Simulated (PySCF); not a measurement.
Al(F) cation (AlF), SMILES [Al][F] (connectivity only; charge and spin as stated), charge +1, multiplicity 2.

Geometry: PBE-D3(BJ)/def2-TZVPD. The spin state was assumed, not searched.

These are PBE-D3(BJ)/def2-TZVPD (PySCF 2.14.0) values and carry that method's errors.

Frequencies are harmonic and unscaled.

Computed vibrational spectrum:
| mode | ν (cm⁻¹) | IR (km/mol) | moving atoms (share of kinetic energy) |
|---|---|---|---|
| 1 | 884 | 66.4 | F 59 %, Al 41 % |
